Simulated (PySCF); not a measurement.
Gas-phase reaction: 4 BH2F = B2H6 + 2 H + 2 BF2

Energies from PySCF, thermal terms from the rigid-rotor harmonic-oscillator model, ideal gas at 1 bar. † marks an energy on the PBE0/def2-TZVP geometry and frequencies. MP2 and CCSD(T) freeze the core. Open shells (unrestricted): H (multiplicity 2), BF2 (multiplicity 2); the rest are closed-shell singlets. B3LYP is the form with VWN-RPA correlation. BH2F: computed as isolated molecules; such fragments, hydroxides, amides, oligomers or adducts are transient or little studied in the gas. MP2 isn't extrapolated to the basis-set limit; its ΔH°(298 K) is 672.7 kJ in def2-SVP and 680.5 kJ in def2-TZVPP. CCSD(T) isn't extrapolated to the basis-set limit; its ΔH°(298 K) is 707.3 kJ in def2-SVP and 711.1 kJ in def2-TZVPP. The harmonic model lacks anharmonicity and excited electronic states, which grow with temperature; levels with a mode under 35 cm⁻¹ are left out.

ΔH° and ΔS° at 298 K: B3LYP/def2-TZVP† 721 kJ, 65 J/K; CCSD(T)/def2-SVP† 707 kJ, 65 J/K; CCSD(T)/def2-TZVPP† 711 kJ, 65 J/K; MP2/def2-TZVPP† 681 kJ, 65 J/K; PBE/def2-TZVP† 638 kJ, 65 J/K; PBE0/def2-SVP† 658 kJ, 65 J/K.

With the heat capacities included, give log10 K (1 bar) at 500, 800, 1000, 1800, 2000 K from B3LYP/def2-TZVP†, CCSD(T)/def2-SVP†, CCSD(T)/def2-TZVPP†, MP2/def2-TZVPP†, PBE/def2-TZVP†, PBE0/def2-SVP†.


```
T (K)  B3LYP/def2-TZVP†  CCSD(T)/def2-SVP†  CCSD(T)/def2-TZVPP†  MP2/def2-TZVPP†  PBE/def2-TZVP†  PBE0/def2-SVP†
-----  ----------------  -----------------  -------------------  ---------------  --------------  --------------
500               -71.8              -70.3                -70.7            -67.5           -63.1           -65.2
800               -43.2              -42.3                -42.5            -40.5           -37.8           -39.0
1000              -33.6              -32.8                -33.0            -31.4           -29.2           -30.3
1800              -16.3              -15.9                -16.0            -15.1           -13.9           -14.4
2000              -14.1              -13.7                -13.8            -13.0           -11.9           -12.4
```
